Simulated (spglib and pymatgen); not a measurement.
Simulated powder pattern, Cu Kα, λ = 1.54184 Å (kinematic, ideal powder, no thermal factors, no anomalous dispersion; the 14 strongest lines at most, above 1 %, up to 2θ = 90°):

| 2θ (°) | I/Imax (%) |
|---|---|
| 23.70 | 33 |
| 27.13 | 66 |
| 30.47 | 100 |
| 41.46 | 40 |
| 45.72 | 34 |
| 48.31 | 18 |
| 52.13 | 26 |
| 53.97 | 11 |
| 55.94 | 18 |
| 63.41 | 11 |
| 63.89 | 9.3 |
| 68.85 | 16 |
| 75.04 | 15 |
| 81.62 | 11 |

Q: Which structure gives this pattern?
A) TlBiS2, R-3m, hexagonal axes (No. 166), a = b = 4.1230 Å, c = 22.2220 Å, α = β = 90.00°, γ = 120.00°
B) TlAgS, Pnma (No. 62), a = 8.6671 Å, b = 4.4663 Å, c = 7.3279 Å, α = β = γ = 90.00°
C) LiErS2, R-3m, hexagonal axes (No. 166), a = b = 3.8616 Å, c = 18.3512 Å, α = β = 90.00°, γ = 120.00°
D) ErTlS2, R-3m, hexagonal axes (No. 166), a = b = 3.9688 Å, c = 22.5230 Å, α = β = 90.00°, γ = 120.00°

A: D, ErTlS2, R-3m, hexagonal axes (No. 166), a = b = 3.9688 Å, c = 22.5230 Å, α = β = 90.00°, γ = 120.00°

Other candidates: TlAgS, DFT-relaxed, Materials Project mp-1095594; TlBiS2, DFT-relaxed, Materials Project mp-554310; LiErS2, DFT-relaxed, Materials Project mp-15791.

Coordinates from mp-4123 of the Materials Project (computed, not measured). By spglib and pymatgen, symprec 0.01 Å.
